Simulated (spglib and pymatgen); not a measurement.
Space group Pm-3m (No. 221); a = 4.9170 Å, b = 4.9170 Å, c = 4.9170 Å, α = 90.00°, β = 90.00°, γ = 90.00°

```csv
atom,site,symmetry,x,y,z
Yb,1a,m-3m,0.0000,0.0000,0.0000
Pb,3c,4/mm.m,0.0000,0.5000,0.5000
```

Which lines does a powder of this crystal give with Cu Kα radiation (λ = 1.54184 Å)?

Simulated powder pattern, Cu Kα, λ = 1.54184 Å (kinematic, ideal powder, no thermal factors, no anomalous dispersion; the 30 strongest lines at most, above 1 %, up to 2θ = 90°):

```
2θ (°)  d (Å)  I/Imax (%)    hkl
------  -----  ----------  -----
31.51   2.839         100  (111)
36.55   2.458          51  (200)
52.65   1.738          37  (220)
62.67   1.483          44  (311)
65.79   1.419          13  (222)
77.68   1.229         6.1  (400)
86.22   1.128          19  (331)
89.04   1.099          18  (420)
```

The structure is the DFT-relaxed one (GGA, GGA+U or r2SCAN) of Materials Project entry mp-21430. Worked out with spglib and pymatgen to 0.01 Å.
